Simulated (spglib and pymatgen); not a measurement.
Film: NdAl2Pt3, P6/mmm (No. 191), a = b = 5.5818 Å, c = 3.9563 Å, α = β = 90.00°, γ = 120.00°.

Substrate: Pt, Fm-3m (No. 225), a = b = c = 3.9432 Å, α = β = γ = 90.00°; face (110).

Q: Find a small coincidence cell for low-index faces of NdAl2Pt3 on Pt (110), and its misfit.

A: This is not unique; one that fits is lattice matching after Zur and McGill, cells up to 250 Å², about 3 % in length and 1 % in angle, strain as put on the film; geometry alone, chemistry at the interface ignored.

```json
[
 {"film face": "(001)", "film meshes": "4", "substrate meshes": "10", "area (Å²)": "109.9", "side 1 (Å)": "5.58", "side 2 (Å)": "19.72", "angle (°)": "90.0", "strain 1 (%)": "-0.1", "strain 2 (%)": "+2.0"},
 {"film face": "(100)", "film meshes": "1", "substrate meshes": "2", "area (Å²)": "22.0", "side 1 (Å)": "3.94", "side 2 (Å)": "5.58", "angle (°)": "90.0", "strain 1 (%)": "-0.3", "strain 2 (%)": "-0.1"},
 {"film face": "(110)", "film meshes": "2", "substrate meshes": "7", "area (Å²)": "77.0", "side 1 (Å)": "3.94", "side 2 (Å)": "19.52", "angle (°)": "90.0", "strain 1 (%)": "-0.3", "strain 2 (%)": "+0.9"},
 {"film face": "(101)", "film meshes": "4", "substrate meshes": "13", "area (Å²)": "142.9", "side 1 (Å)": "6.83", "side 2 (Å)": "21.05", "angle (°)": "83.8", "strain 1 (%)": "-0.2", "strain 2 (%)": "+2.6"}
]
```

Pt: Coordinates from mp-126 of the Materials Project (computed, not measured).

Coordinates from mp-1220172 of the Materials Project (computed, not measured). Analysis: spglib and pymatgen, 0.01 Å.
